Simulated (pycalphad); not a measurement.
Effect of Fe content in Ti-Fe

CALPHAD calculation (pycalphad, COST 507 light-alloy database (1999)), 1 atm. The data set is of 1999 and partly superseded. Phase fractions are per mole of atoms. Diffusion is slow at the low end, where real alloys seldom reach equilibrium.

| alloy | liquidus (K) | first solid | solidus (K) | phases at 650 K |
|---|---|---|---|---|
| Ti-0.8972Fe (wt.%) | 1928 | BCC_A2 | 1895 | HCP_A3 0.98, FETI 0.02 |
| Ti-3.575Fe (wt.%) | 1888 | BCC_A2 | 1784 | HCP_A3 0.94, FETI 0.06 |
| Ti-5.349Fe (wt.%) | 1859 | BCC_A2 | 1725 | HCP_A3 0.91, FETI 0.09 |
| Ti-7.114Fe (wt.%) | 1829 | BCC_A2 | 1674 | HCP_A3 0.88, FETI 0.12 |
| Ti-14.08Fe (wt.%) | 1699 | BCC_A2 | 1517 | HCP_A3 0.75, FETI 0.25 |

Database names, with the compositions (at.%) that they take in these runs: FETI: Ti 50 Fe 50. BCC_A2 is bcc; HCP_A3 is hcp.
